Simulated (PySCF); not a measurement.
Gas-phase reaction: 3 TaOCl₃ + 6 Cl = 3 TaCl₅ + O₃

Computed with PySCF and rigid-rotor harmonic-oscillator thermochemistry at 1 bar. † marks an energy on the PBE0/def2-TZVP geometry and frequencies. MP2 freezes the core. Open shells (unrestricted): Cl (multiplicity 2); the rest are closed-shell singlets. Spin-orbit splitting is ignored; it lowers the true energy and changes the entropy of Cl. B3LYP is the form with VWN-RPA correlation. Ta: scalar-relativistic def2 core potential, no spin-orbit coupling. MP2 isn't extrapolated to the basis-set limit. Strong static correlation: O₃.

```csv
level,"ΔH°(298 K), kJ"
B3LYP/def2-TZVP†,-477
BLYP/def2-TZVP†,-517
M06-2X/def2-TZVP†,-533
MP2/def2-SVP†,(withheld)
MP2/def2-TZVPP†,(withheld)
PBE0/def2-SVP†,-608
r2SCAN/def2-TZVP†,(withheld)
ωB97M-V/def2-TZVP†,(withheld)
ωB97X-V/def2-TZVP†,-554
```

Task: What belongs in the gaps?

Result: 
- MP2/def2-SVP†, ΔH°(298 K), kJ: -381
- MP2/def2-TZVPP†, ΔH°(298 K), kJ: -540
- r2SCAN/def2-TZVP†, ΔH°(298 K), kJ: -651
- ωB97M-V/def2-TZVP†, ΔH°(298 K), kJ: -583
